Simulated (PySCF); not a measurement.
Gas-phase reaction: 2 CCl4 + C2H6 + 2 HF ⇌ 4 CH2Cl2 + F2

Method: PySCF energies (xtb for GFN2) plus ideal-gas RRHO corrections (1 bar). 'Table' is the NASA 1993 thermochemical table (part measured, part estimated). † marks an energy on the PBE0/def2-TZVP geometry and frequencies; other levels use their own. MP2 freezes the core. 6-31G* has spherical d functions here. All species are closed-shell singlets. B3LYP is the form with VWN-RPA correlation. MP2 isn't extrapolated to the basis-set limit.

```csv
level,"ΔH°(298 K), kJ"
table,439.0
B3LYP/6-31G*,___
B3LYP/def2-TZVP†,375.3
GFN2-xTB,324.6
HF/6-31G*,297.7
HF/def2-TZVP†,___
M06-2X/def2-TZVP†,421.8
MP2/def2-SVP†,___
MP2/def2-TZVPP†,___
```

**Question.** What belongs in the gaps?

**Answer.** 
- B3LYP/6-31G*, ΔH°(298 K), kJ: 265.6
- HF/def2-TZVP†, ΔH°(298 K), kJ: 375.8
- MP2/def2-SVP†, ΔH°(298 K), kJ: 478.3
- MP2/def2-TZVPP†, ΔH°(298 K), kJ: 481.8
